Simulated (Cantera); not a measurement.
Source: NASA polynomial tables (part measured, part estimated), evaluated in Cantera. Values are per mole of reaction as written; species without (g) are pure solids or liquids, kept so even where they would boil at 1 bar.

**Question.** Between 500 and 725 K, where is each reaction favourable under standard conditions?
- 3 K₂O = O₃(g) + 6 K(g)
- 4 KF + O₂(g) = 2 K₂O + 4 F(g)

**Answer.** 
- 3 K₂O = O₃(g) + 6 K(g): ΔG° is 1312 kJ at 500 K and 1122 kJ at 725 K; it stays positive (K < 1). ΔH° is 1718 kJ and ΔS° 822 J/K at 725 K.
- 4 KF + O₂(g) = 2 K₂O + 4 F(g): ΔG° is 1688 kJ at 500 K and 1603 kJ at 725 K; it stays positive (K < 1). ΔH° is 1881 kJ and ΔS° 383 J/K at 725 K.
